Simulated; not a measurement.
Band structure of a (001) slab of ZnS (cut from a parent of space group no. 186; 12 atoms in the cell).

```xyz
12
Lattice="3.8080 0.0000 0.0000 -1.9040 3.2978 0.0000 0.0000 0.0000 31.9026" Properties=species:S:1:pos:R:3 pbc="T T T"
Zn    -0.0124     2.1837    16.3475
Zn     1.9180     1.0778     7.0261
Zn     1.8909     1.0662    13.3070
Zn     0.0181     2.1590    22.5731
Zn    -0.0597     0.0274    10.1472
Zn     0.0165    -0.0324    19.4251
S      0.0045     2.2304    18.6743
S      1.9553     1.0528     9.2624
S      1.9151     1.1350    15.5746
S      0.0266     2.2423    24.8746
S     -0.0313     0.0347    12.3709
S     -0.0257     0.0142    21.8361
```

Level of theory: revPBE, PAW files made with PBE (plane waves).

Settings: kpoints.mp_grid.grid = 5 5 1; hamiltonian.xc = revpbe; hamiltonian.pseudopotentials = {kind: paw} (the program's default PAW files); scf.occupations.method = methfessel_paxton; scf.occupations.width = 0.272 eV; kpoints.band_path.path = [[0.0, 0.0, 0.0], [0.5, 0.0, 0.0], [0.33333333, 0.33333333, 0.0], [0.0, 0.0, 0.0]]; kpoints.band_path.npoints = 6; efield.axis = 3; efield.dipole_correction = true.

The starting cell comes from a database of computed structures (which also holds hypothetical and non-ambient phases and stackings), without a prior relaxation at this level. The slab is cut from that crystal, and its faces are unrelaxed. Its atoms were displaced at random. Spin polarisation is off, though cut faces can carry moments; the slab shows no gap.

Levels in eV from the Fermi level, bands 51 to 58:
| point | 51 | 52 | 53 | 54 | 55 | 56 | 57 | 58 |
|---|---|---|---|---|---|---|---|---|
| Γ | -0.56 | -0.45 | -0.38 | 0.61 | 0.63 | 1.67 | 2.34 | 2.47 |
| M | -1.56 | -1.22 | -0.83 | 0.22 | 0.40 | 1.11 | 2.62 | 2.85 |
| K | -2.06 | -0.85 | -0.78 | -0.73 | 0.86 | 2.17 | 2.22 | 3.64 |

Bands cross the Fermi level along this path, so the cell is metallic at this level.

Keys are those of the program.
